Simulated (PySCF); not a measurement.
Gas-phase reaction: 4 AlCH3 = 4 AlH + C3H4 (allene) + CH4

Computed with PySCF (xtb for GFN2) and rigid-rotor harmonic-oscillator thermochemistry at 1 bar. † marks an energy on the PBE0/def2-TZVP geometry and frequencies; other levels use their own. MP2 freezes the core. 6-31G* has spherical d functions here. All species are closed-shell singlets. B3LYP is the form with VWN-RPA correlation. AlCH3: computed as isolated molecules; such fragments, hydroxides, amides, oligomers or adducts are transient or little studied in the gas. MP2 isn't extrapolated to the basis-set limit; its ΔH°(298 K) is 398.1 kJ in def2-SVP and 417.2 kJ in def2-TZVPP. The harmonic model lacks anharmonicity and excited electronic states, which grow with temperature; levels with a mode under 35 cm⁻¹ are left out.

ΔH° and ΔS° at 298 K: B3LYP/6-31G* 348 kJ, 222 J/K; B3LYP/def2-TZVP† 353 kJ, 219 J/K; GFN2-xTB 147 kJ, 211 J/K; HF/def2-TZVP† 314 kJ, 219 J/K; MP2/def2-SVP† 398 kJ, 219 J/K.

Q: With the heat capacities included, give log10 K (1 bar) at 600, 1400, 1600, 1800, 2000 K from B3LYP/6-31G*, B3LYP/def2-TZVP†, GFN2-xTB, HF/def2-TZVP†, MP2/def2-SVP†.

A: 
```tsv
T (K)	B3LYP/6-31G*	B3LYP/def2-TZVP†	GFN2-xTB	HF/def2-TZVP†	MP2/def2-SVP†
600	-18.7	-19.3	-1.7	-15.8	-23.2
1400	-1.4	-1.7	5.6	-0.3	-3.4
1600	0.3	-0.1	6.3	1.2	-1.6
1800	1.5	1.1	6.8	2.3	-0.2
2000	2.5	2.1	7.2	3.2	1.0
```
